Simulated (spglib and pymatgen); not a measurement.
LiMg$_{5}$: a form to analyse

Space group P-6m2 (No. 187); a = 3.173 Å, b = 3.173 Å, c = 15.119 Å, α = 90.00°, β = 90.00°, γ = 120.00°

```tsv
atom	site	symmetry	x	y	z
Li	1e	-6m2	0.6667	0.3333	0.0000
Mg	2g	3m.	0.0000	0.0000	0.1637
Mg	2i	3m.	0.6667	0.3333	0.3322
Mg	1b	-6m2	0.0000	0.0000	0.5000
```

**Question.** List the strongest reflections for Ag Kα radiation (λ = 0.560885 Å).

**Answer.** Simulated powder pattern, Ag Kα, λ = 0.560885 Å (kinematic, ideal powder, no thermal factors, no anomalous dispersion; the 30 strongest lines at most, above 1 %, up to 2θ = 30°):

| 2θ (°) | I/Imax (%) | hkl |
|---|---|---|
| 2.13 | 31 | (0001) |
| 4.25 | 7.4 | (0002) |
| 6.38 | 3.3 | (0003) |
| 8.51 | 2.0 | (0004) |
| 10.64 | 1.6 | (0005) |
| 11.72 | 25 | (1 0 -1 0) |
| 11.91 | 4.3 | (1 0 -1 1) |
| 12.47 | 4.3 | (1 0 -1 2) |
| 12.78 | 25 | (0006) |
| 13.35 | 100 | (1 0 -1 3) |
| 14.50 | 1.9 | (1 0 -1 4) |
| 15.85 | 1.9 | (1 0 -1 5) |
| 17.37 | 17 | (1 0 -1 6) |
| 19.01 | 1.3 | (1 0 -1 7) |
| 20.36 | 20 | (1 1 -2 0) |
| 20.75 | 1.5 | (1 0 -1 8) |
| 22.57 | 21 | (1 0 -1 9) |
| 23.03 | 1.0 | (1 1 -2 5) |
| 23.56 | 3.3 | (2 0 -2 0) |
| 24.11 | 22 | (1 1 -2 6) |
| 24.43 | 16 | (2 0 -2 3) |
| 25.72 | 2.9 | (0 0 0 12) |
| 26.89 | 4.0 | (2 0 -2 6) |
| 28.35 | 3.2 | (1 0 -1 12) |

Coordinates from mp-1094588 of the Materials Project (computed, not measured). By spglib and pymatgen, symprec 0.01 Å.
